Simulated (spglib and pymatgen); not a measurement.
Space group P-1 (No. 2); a = 5.144 Å, b = 7.981 Å, c = 15.772 Å, α = 84.24°, β = 83.99°, γ = 80.43°

```tsv
atom	site	symmetry	x	y	z
Cs	2i	1	0.3246	0.2560	0.0118
Cs	2i	1	0.2664	0.3016	0.5298
Ti	2i	1	0.4455	0.0586	0.2607
P	2i	1	0.8769	0.2221	0.3519
P	2i	1	0.6681	0.4075	0.1951
P	2i	1	0.3146	0.6730	0.2871
P	2i	1	0.0204	0.9013	0.1631
O	2i	1	0.7124	0.0869	0.3336
O	2i	1	0.2123	0.6957	0.5681
O	2i	1	0.8521	0.3635	0.2708
O	2i	1	0.1699	0.1443	0.3466
O	2i	1	0.5141	0.5933	0.2116
O	2i	1	0.8153	0.4187	0.1105
O	2i	1	0.4630	0.2879	0.2082
O	2i	1	0.5664	0.1754	0.6915
O	2i	1	0.0584	0.7478	0.2398
O	2i	1	0.2596	0.5494	0.3590
O	2i	1	0.1195	0.8359	0.0797
O	2i	1	0.2756	0.0320	0.8268
O	2i	1	0.1767	0.0352	0.1883
```

Problem. Which reflections appear in the electron diffraction pattern down [001]?

Solution. one of each Friedel pair, out to 0.51 1/Å (kinematic intensities, thin crystal, no double diffraction; above 0.5 % of the strongest):

```tsv
hkl	g (1/Å)	d (Å)	I (%)
010	0.128	7.842	0.9
100	0.198	5.052	17
110	0.218	4.589	1.7
1 -1 0	0.252	3.972	18
020	0.255	3.921	79
120	0.297	3.365	6.2
1 -2 0	0.347	2.885	3.0
030	0.383	2.614	33
200	0.396	2.526	46
210	0.396	2.523	100
130	0.402	2.487	7.6
2 -1 0	0.435	2.301	2.7
220	0.436	2.294	17
1 -3 0	0.458	2.185	66
2 -2 0	0.504	1.986	8.7
230	0.505	1.979	69
```

Coordinates from mp-1203715 of the Materials Project (computed, not measured). Worked out with spglib and pymatgen to 0.01 Å.
